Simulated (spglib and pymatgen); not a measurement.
This cell was written in a non-standard basis with a shifted origin.

```
CELL_PARAMETERS angstrom
      3.71384    11.40680   -11.48155
     -0.01841   -11.79612     5.07437
     -1.69237    -7.19461    -0.48294
ATOMIC_POSITIONS crystal
  Cr 0.77695 0.51840 0.38049
  Cr 0.77695 0.01840 0.38049
  Cs 0.15565 0.14710 0.50179
  Cs 0.39825 0.88970 0.25919
  F  0.84473 0.82694 0.21105
  F  0.46487 0.46556 0.79423
  F  0.84473 0.22528 0.41437
  F  0.08903 0.57124 0.96675
  F  0.70917 0.81152 0.34661
  F  0.71177 0.20322 0.94567
  F  0.84213 0.83358 0.81531
  F  0.09967 0.59112 0.55777
  F  0.70917 0.20986 0.54993
  F  0.45423 0.44568 0.20321
  F  0.46487 0.06722 0.59091
  F  0.08903 0.96958 0.17007
  Ni 0.27695 0.01840 0.38049
  Ni 0.77695 0.01840 0.88049
```

Find the space group, the conventional cell and the occupied Wyckoff positions.

Orthorhombic, point group mmm, Pearson symbol oI36; the primitive cell holds 18 atoms. Sites, in one of the equivalent choices of origin:

Space group Imma (No. 74); a = 7.380 Å, b = 7.385 Å, c = 10.509 Å, α = β = γ = 90.00°

```tsv
atom	site	symmetry	x	y	z
Cs	4e	mm2	0.0000	0.2500	0.1213
Cr	4b	2/m..	0.0000	0.0000	0.5000
Ni	4d	.2/m.	0.2500	0.2500	0.7500
F	4e	mm2	0.0000	0.2500	0.4348
F	4e	mm2	0.0000	0.7500	0.1773
F	16j	1	0.1899	0.0508	0.6221
```

The structure is the DFT-relaxed one (GGA, GGA+U or r2SCAN) of Materials Project entry mp-1229022. Worked out with spglib and pymatgen to 0.01 Å.
